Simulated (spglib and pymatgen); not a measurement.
**Co₂PS₃ in P2₁**

```cif
data_Co4P2S6
_chemical_formula_sum 'Co4 P2 S6'
_space_group_name_H-M_alt 'P21'
_space_group_IT_number 4
_space_group_name_Hall 'P 2yb'
_cell_length_a 5.43125
_cell_length_b 5.46366
_cell_length_c 5.48434
_cell_angle_alpha 90.000
_cell_angle_beta 90.341
_cell_angle_gamma 90.000
loop_
_atom_site_label
_atom_site_type_symbol
_atom_site_symmetry_multiplicity
_atom_site_Wyckoff_symbol
_atom_site_fract_x
_atom_site_fract_y
_atom_site_fract_z
_atom_site_occupancy
Co1 Co 2 a 0.49643 0.00096 0.24849 1
Co2 Co 2 a 0.00089 0.49732 0.24547 1
P1 P 2 a 0.11237 0.11533 0.13301 1
S1 S 2 a 0.61698 0.38647 0.36219 1
S2 S 2 a 0.11153 0.38660 0.63736 1
S3 S 2 a 0.38271 0.61332 0.13644 1
```

**Question.** What layers does a cut along (011) meet, and what is the surface unit cell?

**Answer.** Surface mesh 5.431 Å × 7.741 Å, angle 90.2°, area 42.05 Å². The stacking repeats (up to a lateral shift) every 3.871 Å. Layers (atoms within 0.1 Å grouped), per mesh:

```json
[
 {"layer": "1", "height (Å)": "0.00", "atoms": "P", "gap to next (Å)": "0.16"},
 {"layer": "2", "height (Å)": "0.16", "atoms": "S", "gap to next (Å)": "0.87"},
 {"layer": "3", "height (Å)": "1.03", "atoms": "Co2 S2", "gap to next (Å)": "0.88"},
 {"layer": "4", "height (Å)": "1.91", "atoms": "S", "gap to next (Å)": "0.18"},
 {"layer": "5", "height (Å)": "2.10", "atoms": "S", "gap to next (Å)": "0.87"},
 {"layer": "6", "height (Å)": "2.97", "atoms": "P S Co2", "gap to next (Å)": "0.90"}
]
```

The structure is the DFT-relaxed one (GGA, GGA+U or r2SCAN) of Materials Project entry mp-1226453. (spglib and pymatgen; tolerance 0.01 Å.)
